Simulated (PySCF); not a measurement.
Gas-phase reaction: Ge2O2 + 2 H → GeH2 + GeO2

Method: PySCF energies plus ideal-gas RRHO corrections (1 bar). † marks an energy on the PBE0/def2-TZVP geometry and frequencies; other levels use their own. CCSD(T) freezes the core. 6-31G* has spherical d functions here. Open shells (unrestricted): H (multiplicity 2); the rest are closed-shell singlets. B3LYP is the form with VWN-RPA correlation. Ge: all electrons, no relativistic terms. Ge2O2, GeH2, GeO2: computed as isolated molecules; such fragments, hydroxides, amides, oligomers or adducts are transient or little studied in the gas. CCSD(T) isn't extrapolated to the basis-set limit; its ΔH°(298 K) is 1.6 kJ in def2-SVP and 1.9 kJ in def2-TZVPP. The harmonic model lacks anharmonicity and excited electronic states, which grow with temperature; levels with a mode under 35 cm⁻¹ are left out. Warning, large T1 diagnostic: GeO2 (CCSD(T)/def2-SVP†, CCSD(T)/def2-TZVPP†).

ΔH° and ΔS° at 298 K: B3LYP/6-31G* 11 kJ, -62 J/K; B3LYP/def2-TZVP† -6 kJ, -62 J/K; BLYP/def2-TZVP† -30 kJ, -62 J/K; CCSD(T)/def2-SVP† 2 kJ, -62 J/K; CCSD(T)/def2-TZVPP† 2 kJ, -62 J/K.

### Question
With the heat capacities included, give log10 K (1 bar) at 500, 600, 1000, 1200, 2500 K from B3LYP/6-31G*, B3LYP/def2-TZVP†, BLYP/def2-TZVP†, CCSD(T)/def2-SVP†, CCSD(T)/def2-TZVPP†.

### Answer
| T (K) | B3LYP/6-31G* | B3LYP/def2-TZVP† | BLYP/def2-TZVP† | CCSD(T)/def2-SVP† | CCSD(T)/def2-TZVPP† |
|---|---|---|---|---|---|
| 500 | -4.5 | -2.8 | -0.2 | -3.6 | -3.6 |
| 600 | -4.4 | -3.0 | -0.8 | -3.6 | -3.7 |
| 1000 | -4.4 | -3.5 | -2.2 | -3.9 | -3.9 |
| 1200 | -4.4 | -3.7 | -2.6 | -4.0 | -4.0 |
| 2500 | -4.6 | -4.3 | -3.8 | -4.5 | -4.5 |
